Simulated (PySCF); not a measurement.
Gas-phase reaction: Si2H5 + SiH4 ⇌ 3 SiH3

Method: PySCF energies plus ideal-gas RRHO corrections (1 bar). † marks an energy on the PBE0/def2-TZVP geometry and frequencies; other levels use their own. 6-31G* has spherical d functions here. Open shells (unrestricted): Si2H5 (multiplicity 2), SiH3 (multiplicity 2); the rest are closed-shell singlets. B3LYP is the form with VWN-RPA correlation. Si2H5: computed as isolated molecules; such fragments, hydroxides, amides, oligomers or adducts are transient or little studied in the gas.

B3LYP/6-31G* gives ΔH°(298 K) = 310 kJ.

Question: What do HF/6-31G*, PBE0/def2-SVP†, ωB97M-V/def2-TZVP† give?

Answer: HF/6-31G*: 241 kJ; PBE0/def2-SVP†: 316 kJ; ωB97M-V/def2-TZVP†: 337 kJ. For scale, ΔH°(298 K) is 310 kJ at this level, 337 kJ at ωB97M-V/def2-TZVP†, and runs from 237 to 361 kJ over the 20 levels computed († marks an energy on the PBE0/def2-TZVP geometry).
